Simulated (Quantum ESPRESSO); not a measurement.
K2TlInF6, space group Fm-3m (No. 225):

```
InK2TlF6
1.0
    0.00000     4.73086     4.73086
    4.73086     0.00000     4.73086
    4.73086     4.73086     0.00000
K Tl In F
2 1 1 6
Direct
  0.75000   0.75000   0.75000
  0.25000   0.25000   0.25000
  0.00000   0.00000   0.00000
  0.50000   0.50000   0.50000
  0.72258   0.27742   0.27742
  0.27742   0.72258   0.72258
  0.27742   0.72258   0.27742
  0.72258   0.27742   0.72258
  0.27742   0.27742   0.72258
  0.72258   0.72258   0.27742
```
The cell comes from the Materials Project (a computed structure). It is K2TlInF6 in Fm-3m; whether this form has been observed was not checked. Stability against distortions was not tested.

```tsv
site	Wyckoff letter	site symmetry
K	c	-43m
Tl	a	m-3m
In	b	m-3m
F	e	4mm
```

Cores are frozen. Against all-electron runs on small test molecules, this scheme's |Vzz| missed by −6 to +4 % (−29 % in KF) on F.

Question: Where does symmetry force the field gradient to vanish or to be axial, and what does a PBE PAW density (pw.x of a modified build of Quantum ESPRESSO, JTH datasets) with the all-electron reconstruction of Petrilli and co-workers give?

Answer: 
```csv
site,by symmetry,Vzz (a.u.),η_Q
K,vanishes (cubic site),0,–
Tl,vanishes (cubic site),0,–
In,vanishes (cubic site),0,–
F,"axial, η = 0 (an axis of order 3 or more)",0.811,0.00
```
